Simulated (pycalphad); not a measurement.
CALPHAD calculation (pycalphad, COST 507 light-alloy database (1999)), 1 atm. The data set is of 1999 and partly superseded. Amounts are mole fractions of atoms. Kinetics are ignored, which matters at the lower temperatures.

Give the equilibrium state of Ti-1.41Fe (at.%) at 870 K.

hcp, fraction 0.882, with 0.07 Fe at.%; bcc, fraction 0.118, with 11.5 Fe at.%.

Give the equilibrium state of Ti-1.41Fe (at.%) at 630 K.

hcp, fraction 0.972, with <0.01 Fe at.%; FETI, fraction 0.028, with 50.0 Fe at.%.

Database names, with the compositions (at.%) that they take in these runs: FETI: Ti 50 Fe 50.
